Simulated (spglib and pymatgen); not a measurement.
Simulated powder pattern, Cu Kα1, λ = 1.54056 Å (kinematic, ideal powder, no thermal factors, no anomalous dispersion; the 14 strongest lines at most, above 1 %, up to 2θ = 90°):

```
2θ (°)  I/Imax (%)
------  ----------
16.01           41
27.92           24
32.35           96
36.29          100
43.25           72
46.40           15
52.27           18
57.70           64
60.29           46
65.29           10
74.77          7.1
77.06           22
83.83           14
86.06           14
```

Problem. Pick the candidate that matches the pattern.
A. Nd(CoP3)4, Im-3 (No. 204), a = b = c = 7.8207 Å, α = β = γ = 90.00°
B. Nd2Fe12P7, P-6 (No. 174), a = b = 9.1783 Å, c = 3.6875 Å, α = β = 90.00°, γ = 120.00°
C. Nd(P3Os)4, Im-3 (No. 204), a = b = c = 8.0937 Å, α = β = γ = 90.00°
D. Ce2Co12P7, P-6 (No. 174), a = b = 9.0197 Å, c = 3.6328 Å, α = β = 90.00°, γ = 120.00°

Solution. A, Nd(CoP3)4, Im-3 (No. 204), a = b = c = 7.8207 Å, α = β = γ = 90.00°

Other candidates: Nd2Fe12P7, DFT-relaxed, Materials Project mp-510028; Nd(P3Os)4, DFT-relaxed, Materials Project mp-1188451; Ce2Co12P7, DFT-relaxed, Materials Project mp-1191328.

Structure: Materials Project mp-1188626, relaxed with DFT. (spglib and pymatgen; tolerance 0.01 Å.)
